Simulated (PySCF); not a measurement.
C3H7Ga, SMILES [CH](=C)[GaH][CH3]. Atoms are numbered in the order given.

```xyz
11

Ga    -0.3044    -0.3372     0.0000
H     -1.8708    -0.1995     0.0000
C      0.5594    -2.0999     0.0000
H      0.2408    -2.6794     0.8828
H      0.2408    -2.6794    -0.8828
H      1.6583    -2.0429     0.0000
C      0.6933     1.3422     0.0000
C      0.0532     2.5262     0.0000
H      1.7934     1.3657     0.0000
H      0.5823     3.4898     0.0000
H     -1.0435     2.5876     0.0000
```

The structure is a stationary point at r2SCAN-D4/def2-SVP. The structure was generated by enumeration; whether it is a known compound was not checked. The values are those of a single conformer.

Calculation: PySCF with r2SCAN/def2-TZVP.

ESP charges are fitted to the potential on shells at 1.4 to 2.0 van der Waals radii. Atomic charges (e):

| atom | meta-Löwdin | Löwdin | IAO | Mulliken | ESP fit |
|---|---|---|---|---|---|
| Ga1 | 0.47 | 0.37 | 0.69 | 0.36 | 0.79 |
| H2 | -0.09 | -0.09 | -0.16 | -0.10 | -0.26 |
| C3 | -0.58 | -0.51 | -0.75 | -0.52 | -0.83 |
| H4 | 0.13 | ? | 0.16 | 0.13 | 0.18 |
| H5 | 0.13 | ? | 0.16 | 0.13 | 0.18 |
| H6 | 0.12 | ? | 0.15 | 0.13 | 0.18 |
| C7 | -0.32 | ? | -0.43 | -0.26 | -0.36 |
| C8 | -0.20 | -0.20 | -0.25 | -0.21 | -0.36 |
| H9 | 0.11 | ? | 0.14 | 0.11 | 0.15 |
| H10 | 0.12 | ? | 0.15 | 0.11 | 0.18 |
| H11 | 0.12 | ? | 0.14 | 0.13 | 0.15 |

Some entries are withheld; supply them. (Estimate from the structure and the level; the computed values follow.)


- H4, Löwdin: 0.13
- H5, Löwdin: 0.13
- H6, Löwdin: 0.12
- C7, Löwdin: -0.33
- H9, Löwdin: 0.14
- H10, Löwdin: 0.12
- H11, Löwdin: 0.12
